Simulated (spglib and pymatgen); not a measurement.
## Sb$_{7}$Pd$_{20}$: a form to analyse

An unreduced description of a crystal follows.

```xyz
27
Lattice="-6.1059 -4.7202 -0.8803 5.0884 6.6870 8.3257 -11.6812 0.6165 -1.7592" Properties=species:S:1:pos:R:3 pbc="T T T"
Pd    -6.8993    -0.5251     3.3053
Pd   -13.8459    -1.0406     0.5353
Pd    -4.6770     6.3058     6.1161
Pd    -0.5489     3.9615     7.0877
Pd    -6.7035     1.0724     0.9547
Pd    -2.4519     0.5668     0.3416
Pd    -7.8676     4.2889     4.2083
Pd     1.1402     2.2251     2.8909
Pd   -11.5925     0.6258    -0.2901
Pd    -8.7768     1.6236     3.0930
Pd   -10.4545    -2.0255     0.1702
Pd    -1.6003     1.7457     5.6659
Pd    -5.4379     3.5149     5.8428
Pd    -4.4013     0.9077     5.3819
Pd   -14.7778    -2.6665    -1.8697
Pd    -7.7927     1.8925     5.7470
Pd    -4.2737     0.2984     2.5892
Pd    -7.4644    -1.7185     0.6814
Pd   -11.3479     0.3922     2.6119
Pd    -3.3646     2.9637     3.7046
Sb     1.2730     3.0507     5.4256
Sb    -6.0707     2.2936     3.3988
Sb    -4.8230    -0.6426     0.1440
Sb    -1.7332     0.9201     3.1312
Sb    -2.8902     4.3300     5.9502
Sb    -9.2512     0.2573     0.8473
Sb   -12.4067    -1.4571    -1.6721
```

### Question
What is the symmetry of this crystal? Give space group, standard cell and sites.

### Answer
Trigonal, point group -3, Pearson symbol hR27; the primitive cell holds 27 atoms. Sites, in one of the equivalent choices of origin:

Space group R-3, hexagonal axes (No. 148); a = b = 11.829 Å, c = 11.102 Å, α = β = 90.00°, γ = 120.00°

| atom | site | symmetry | x | y | z |
|---|---|---|---|---|---|
| Sb | 3a | -3. | 0.0000 | 0.0000 | 0.0000 |
| Sb | 18f | 1 | 0.2311 | 0.0394 | 0.3138 |
| Pd | 6c | 3. | 0.0000 | 0.0000 | 0.3773 |
| Pd | 18f | 1 | 0.1522 | 0.1886 | 0.1898 |
| Pd | 18f | 1 | 0.2503 | 0.0470 | 0.0595 |
| Pd | 18f | 1 | 0.1169 | 0.4256 | 0.2166 |

Structure: Materials Project mp-30066, relaxed with DFT. By spglib and pymatgen, symprec 0.01 Å.
